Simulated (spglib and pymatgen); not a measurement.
```cif
data_Cd4Cu16Yb4
_chemical_formula_sum 'Yb4 Cd4 Cu16'
_space_group_name_H-M_alt 'F-43m'
_space_group_IT_number 216
_space_group_name_Hall 'F -4 2 3'
_cell_length_a 7.15740
_cell_length_b 7.15740
_cell_length_c 7.15740
_cell_angle_alpha 90.000
_cell_angle_beta 90.000
_cell_angle_gamma 90.000
loop_
_atom_site_label
_atom_site_type_symbol
_atom_site_symmetry_multiplicity
_atom_site_Wyckoff_symbol
_atom_site_fract_x
_atom_site_fract_y
_atom_site_fract_z
_atom_site_occupancy
Yb1 Yb 4 c 0.25000 0.25000 0.25000 1
Cd1 Cd 4 a 0.00000 0.00000 0.00000 1
Cu1 Cu 16 e 0.62532 0.62532 0.62532 1
```

What layers does a cut along (211) meet, and what is the surface unit cell?

Surface mesh 5.061 Å × 12.397 Å, angle 90.0°, area 62.74 Å². The stacking repeats (up to a lateral shift) every 1.461 Å. Layers (atoms within 0.1 Å grouped), per mesh:

```tsv
layer	height (Å)	atoms	gap to next (Å)
1	0.00	Cd Yb Cu2	0.73
2	0.73	Cu2	0.73
```

The structure is the DFT-relaxed one (GGA, GGA+U or r2SCAN) of Materials Project entry mp-12009. Worked out with spglib and pymatgen to 0.01 Å.
